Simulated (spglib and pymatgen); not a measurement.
# KSrCeSbO6: one structure

Space group F-43m (No. 216); a = b = c = 8.464 Å, α = β = γ = 90.00°

```csv
atom,site,symmetry,x,y,z
K,4d,-43m,0.7500,0.7500,0.7500
Sr,4c,-43m,0.2500,0.2500,0.2500
Ce,4a,-43m,0.0000,0.0000,0.0000
Sb,4b,-43m,0.5000,0.5000,0.5000
O,24f,2.mm,0.0000,0.0000,0.2626
```

### Question
Treat the ions as point charges K +1, Sr +2, Ce +4, Sb +5, O -2: what are the Madelung potentials and the lattice sum per formula unit?

### Answer
Ewald energy -370.94 eV per KSrCeSbO6 (-35790 kJ/mol). Potentials: K (4d) -11.87 V, Sr (4c) -17.81 V, Ce (4a) -39.63 V, Sb (4b) -51.97 V, O (24f) 23.00 V (zero of potential: the cell average). This is the point-charge term alone, without repulsion, polarisation or covalency.

Structure: Materials Project mp-1522476, relaxed with DFT. By spglib and pymatgen, symprec 0.01 Å.
